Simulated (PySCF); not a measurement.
Gas-phase reaction: SnH4 ⇌ SnH2 + H2

Energies from PySCF, thermal terms from the rigid-rotor harmonic-oscillator model, ideal gas at 1 bar. † marks an energy on the PBE0/def2-TZVP geometry and frequencies; other levels use their own. MP2 and CCSD(T) freeze the core. All species are closed-shell singlets. Sn: scalar-relativistic def2 core potential, no spin-orbit coupling. SnH2: computed as isolated molecules; such fragments, hydroxides, amides, oligomers or adducts are transient or little studied in the gas. MP2 isn't extrapolated to the basis-set limit; its ΔH°(298 K) is 99.3 kJ in def2-SVP and 89.5 kJ in def2-TZVPP. CCSD(T) isn't extrapolated to the basis-set limit; its ΔH°(298 K) is 90.4 kJ in def2-SVP and 92.8 kJ in def2-TZVPP. The harmonic model lacks anharmonicity and excited electronic states, which grow with temperature; levels with a mode under 35 cm⁻¹ are left out.

ΔH° and ΔS° at 298 K: CCSD(T)/def2-TZVPP† 93 kJ, 131 J/K; MP2/def2-TZVPP† 89 kJ, 131 J/K; PBE/def2-SVP 85 kJ, 132 J/K; PBE/def2-TZVP† 78 kJ, 131 J/K.

### Question
With the heat capacities included, give log10 K (1 bar) at 500, 600, 800, 1200, 2000 K from CCSD(T)/def2-TZVPP†, MP2/def2-TZVPP†, PBE/def2-SVP, PBE/def2-TZVP†.

### Answer
| T (K) | CCSD(T)/def2-TZVPP† | MP2/def2-TZVPP† | PBE/def2-SVP | PBE/def2-TZVP† |
|---|---|---|---|---|
| 500 | -2.8 | -2.4 | -1.9 | -1.3 |
| 600 | -1.1 | -0.8 | -0.4 | 0.1 |
| 800 | 1.0 | 1.2 | 1.4 | 1.9 |
| 1200 | 3.0 | 3.1 | 3.3 | 3.6 |
| 2000 | 4.5 | 4.6 | 4.7 | 4.9 |
